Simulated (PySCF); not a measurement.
Gas-phase reaction: N₂ + 2 O₂ → 2 NO₂

Computed with PySCF and rigid-rotor harmonic-oscillator thermochemistry at 1 bar. The comparison is the NASA 1993 polynomial table, which mixes measured and estimated data. † marks an energy on the PBE0/def2-TZVP geometry and frequencies; other levels use their own. CCSD(T) freezes the core. 6-31G* has spherical d functions here. Open shells (unrestricted): O₂ (multiplicity 3), NO₂ (multiplicity 2); the rest are closed-shell singlets. B3LYP is the form with VWN-RPA correlation. CCSD(T) isn't extrapolated to the basis-set limit; its ΔH°(298 K) is 96.4 kJ in def2-SVP and 88.1 kJ in def2-TZVPP. The harmonic model lacks anharmonicity and excited electronic states, which grow with temperature; levels with a mode under 35 cm⁻¹ are left out.

log10 K (1 bar standard state):

| T (K) | table | B3LYP/6-31G* | BLYP/def2-TZVP† | CCSD(T)/def2-SVP† | HF/def2-TZVP† | M06-2X/def2-TZVP† |
|---|---|---|---|---|---|---|
| 800 | -11.0 | -9.9 | -7.7 | -12.8 | -26.7 | -13.0 |
| 1000 | -10.1 | -9.3 | -7.5 | -11.6 | -22.7 | -11.8 |
| 1400 | -9.1 | -8.5 | -7.3 | -10.2 | -18.1 | -10.3 |
| 1800 | -8.5 | -8.1 | -7.1 | -9.4 | -15.6 | -9.5 |
| 2000 | -8.3 | -7.9 | -7.1 | -9.1 | -14.7 | -9.2 |
Ten kJ in ΔG° is worth 0.65 decades in K at 800 K and 0.26 at 2000 K.
